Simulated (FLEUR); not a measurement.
A user runs FLEUR on PtS (P6_3mc, 4 atoms in the cell) and asks whether the run is sound. The aim is a self-consistent single point with DFT, PBE, all-electron FLAPW (FLEUR), scalar-relativistic valence.

Cell that was meant: a = 3.8514 Å, b = 3.8514 Å, c = 6.3077 Å, α = 90.00°, β = 90.00°, γ = 120.00°.

Part of the input:

```xml
      PtS FLAPW                                                                                           
   </comment>
   <calculationSetup>
      <cutoffs Kmax="4.0" Gmax="7.2" GmaxXC="7.2" numbands="0"/>
      <scfLoop itmax="80" minDistance="0.00001" maxIterBroyd="15" imix="Anderson" alpha="0.05" precondParam="0.0" spinf="2.0"/>
      <coreElectrons ctail="T" frcor="F" kcrel="0" coretail_lmax="0"/>
      <xcFunctional name="pbe" relativisticCorrections="F"/>
```

Log, with long lists cut:

```
      Welcome to FLEUR        (www.flapw.de)
      MaX-Release 8.1          (www.max-centre.eu)

 ========== k-point set info ==========
 Selected k-point list: default-1
 k-point list type: mesh
 7 x 7 x 4
 Number of k points: 24

 ------------Calculation Setup---------------------------
           1           2           3           4           6           8          12          24
 Number of basis functions:          616
 Iteration:     1   Distance:      13.33473247 me/bohr^3
 Iteration:     2   Distance:      11.53379811 me/bohr^3
 Iteration:     3   Distance:       6.08775660 me/bohr^3
 Iteration:     4   Distance:       1.50107175 me/bohr^3
 Iteration:     5   Distance:       1.11838528 me/bohr^3
   [... 9 lines left out ...]
 Iteration:    15   Distance:       0.00005748 me/bohr^3
 Iteration:    16   Distance:       0.00004903 me/bohr^3
 Iteration:    17   Distance:       0.00001971 me/bohr^3
 Iteration:    18   Distance:       0.00000813 me/bohr^3
 Reset of history
 Run finished successfully
 Stop message:
   Structural relaxation: new displacements generated

[file out, last iteration]
             iter=     19
[...]
          total density-effective poten   -6.6150408977E+04
          total charge density-energy d   -7.6586971983E+02
 Updated energy parameters for spin:           1
[...]
 fermi energy and band-weighting factors:
    0.680796    0.680796

[...]
FERMIE:
          first approx. to ef    (T=0)  :   0.253410 htr   (energy of the highest occ. eigenvalue)
          number of occ. states  (T=0)  :        523
          first approx. to seigv (T=0)  : -18.047701 htr
          sum of weights of occ. states :  22.005102
          sum of semicore charge        :   0.000000 e
FERHIS:  Fermi-Energy by histogram:
   [... lines left out ...]
          bandgap                     :   0.001271 htr
          charge neutrality (T=0)     :   0.010204    (zero if the highest occ. eigenvalue is "entirely" occupied)
     EF_NEWTON:  Adjust Fermi-Energy by Newton-Method.
 Direct bandgap for spin            1 :    1.3628999191370256E-002  Htr
 ---->    free energy=                    -37691.8501405346 htr
   [... lines left out ...]
      extrapolation for T->0
 ---->    total electron energy=          -37691.8480915855 htr
 ***** TOTAL FORCES ON ATOMS *****
 TOTAL FORCE FOR ATOM TYPE=  1  X= -3.639   Y=  2.101   Z=  0.000
                       FX_TOT= 0.000000 FY_TOT= 0.000000 FZ_TOT=-0.003158
 TOTAL FORCE FOR ATOM TYPE=  2  X= -3.639   Y=  2.101   Z= -4.468
                       FX_TOT= 0.000000 FY_TOT= 0.000000 FZ_TOT= 0.003048
```

FLEUR gives forces in its relaxation mode, with a further iteration, so its stop message speaks of a relaxation.

Problem. Is this run sound? If not, what is wrong?

Solution. The run is not sound. The fault is a cutoff for density and potential that is too low. The interstitial density and potential need wave vectors well beyond twice those of the basis. To fix it, raise the cutoff of density and potential. The run converged in 18 iterations without an error; against the sound input the free energy goes down by 12.8 meV/atom.

An input that runs soundly differs in these lines (not the only fix; some lines may just follow from the change or write a value another way):
```diff
-      <cutoffs Kmax="4.0" Gmax="7.2" GmaxXC="7.2" numbands="0"/>
+      <cutoffs Kmax="4.0" Gmax="16.0" GmaxXC="16.0" numbands="0"/>
```

With that input, the run converged in 17 iterations: free energy E − TS -1025647.4412 eV; Fermi level (on the code's own zero) 7.98 eV; largest force (vector length) 0.163 eV/Å (DFT, PBE, all-electron FLAPW (FLEUR), scalar-relativistic valence).

On the sound input: the starting cell was generated: these elements placed on a structure prototype, without a prior relaxation; it need not be a known phase or ordering of this composition. Spin-orbit coupling is off. Spin polarisation is off. Values depend on the basis (sphere radii, cutoffs, local orbitals), which need not be converged. The log's line on a gap gives a spacing of levels on this mesh, which the program prints for metals too.
